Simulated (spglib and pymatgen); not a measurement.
Nd2Zn17: one structure

Space group P6₃/mmc (No. 194); a = b = 9.0818 Å, c = 8.7530 Å, α = β = 90.00°, γ = 120.00°

```tsv
atom	site	symmetry	x	y	z
Nd	2b	-6m2	0.0000	0.0000	0.2500
Nd	2d	-6m2	0.6667	0.3333	0.2500
Zn	4f	3m.	0.3333	0.6667	0.0991
Zn	6g	.2/m.	0.5000	0.5000	0.5000
Zn	12j	m..	0.0374	0.3668	0.2500
Zn	12k	.m.	0.3236	0.1618	0.0174
```

Task: List the strongest reflections for Cu Kα1 radiation (λ = 1.54056 Å).

Result: Simulated powder pattern, Cu Kα1, λ = 1.54056 Å (kinematic, ideal powder, no thermal factors, no anomalous dispersion; the 30 strongest lines at most, above 1 %, up to 2θ = 90°):

```
2θ (°)  d (Å)  I/Imax (%)         hkl
------  -----  ----------  ----------
24.80   3.587         5.0  (2 0 -2 1)
28.30   3.151          23  (1 1 -2 2)
30.54   2.925         4.8  (2 0 -2 2)
31.76   2.815         6.5  (2 1 -3 1)
32.71   2.736         6.1  (1 0 -1 3)
34.17   2.622          39  (3 0 -3 0)
36.51   2.459         8.9  (2 1 -3 2)
38.38   2.343          34  (2 0 -2 3)
39.66   2.270          60  (2 2 -4 0)
40.06   2.249         100  (3 0 -3 2)
41.22   2.188          33      (0004)
43.42   2.082          13  (2 1 -3 3)
44.94   2.015          34  (2 2 -4 2)
46.00   1.971         5.1  (1 1 -2 4)
51.68   1.767         5.6  (3 2 -5 1)
54.58   1.680         6.8  (3 0 -3 4)
57.64   1.598        10.0  (4 1 -5 2)
58.53   1.576          16  (2 2 -4 4)
60.26   1.535          11  (3 2 -5 3)
61.18   1.514         4.8  (3 3 -6 0)
61.41   1.508         4.5  (2 1 -3 5)
65.16   1.431          16  (3 3 -6 2)
67.36   1.389         4.6  (1 1 -2 6)
71.13   1.324         7.2  (4 2 -6 3)
71.98   1.311          19  (6 0 -6 0)
74.35   1.275          20  (3 0 -3 6)
74.58   1.271         4.8  (5 1 -6 3)
85.46   1.135         8.4  (4 4 -8 0)
86.47   1.125          14  (6 0 -6 4)
87.73   1.112         6.3  (4 1 -5 6)
```

The structure is the DFT-relaxed one (GGA, GGA+U or r2SCAN) of Materials Project entry mp-1199021. Worked out with spglib and pymatgen to 0.01 Å.
